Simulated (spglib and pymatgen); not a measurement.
```
Tb2Pr
1.0
    1.82840     1.05563     8.72328
   -1.82840     1.05563     8.72328
    0.00000    -2.11125     8.72328
Tb Pr
2 1
Direct
  0.77624   0.77624   0.77624
  0.00201   0.00201   0.00201
  0.22175   0.22175   0.22175
```

Q: Give the reciprocal lattice vectors (with 2π) and the volume of the Brillouin zone.

A: rows in 1/Å:
```
 1.7182   0.9920   0.2401
-1.7182   0.9920   0.2401
 0.0000  -1.9840   0.2401
```

Zone volume 2.455 Å⁻³.

Q: How many irreducible k-points remain of a Γ-centred 10×10×10 mesh, with time reversal?

A: 116 of 1000.

Coordinates from mp-1217681 of the Materials Project (computed, not measured). (spglib and pymatgen; tolerance 0.01 Å.)
